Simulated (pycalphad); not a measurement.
All values are pycalphad results on the COST 507 light-alloy database (1999) (1 atm), not direct measurements. The database dates from 1999; later assessments differ in places, in temperatures and in the compounds included. Amounts are mole fractions of atoms.

Question: Give the equilibrium state of Mg-11.5Al-1.27Cu (at.%) at 600 K.

Answer: hcp, fraction 0.875, with 6.2 Al, <0.01 Cu at.%; TAU, fraction 0.125, with 48.4 Al, 10.2 Cu at.%.

Question: Give the equilibrium state of Mg-11.5Al-1.27Cu (at.%) at 500 K.

Answer: hcp, fraction 0.815, with 3.4 Al, <0.01 Cu at.%; TAU, fraction 0.129, with 49.6 Al, 9.8 Cu at.%; ALMG_GAMMA, fraction 0.056, with 41.3 Al, no Cu at.%.

Database names, with the compositions (at.%) that they take in these runs: TAU: Al 48-50 Mg 40-42 Cu 10; ALMG_GAMMA: Mg 59 Al 41. An entry "none" or "no" means that the model of the phase leaves that element out.
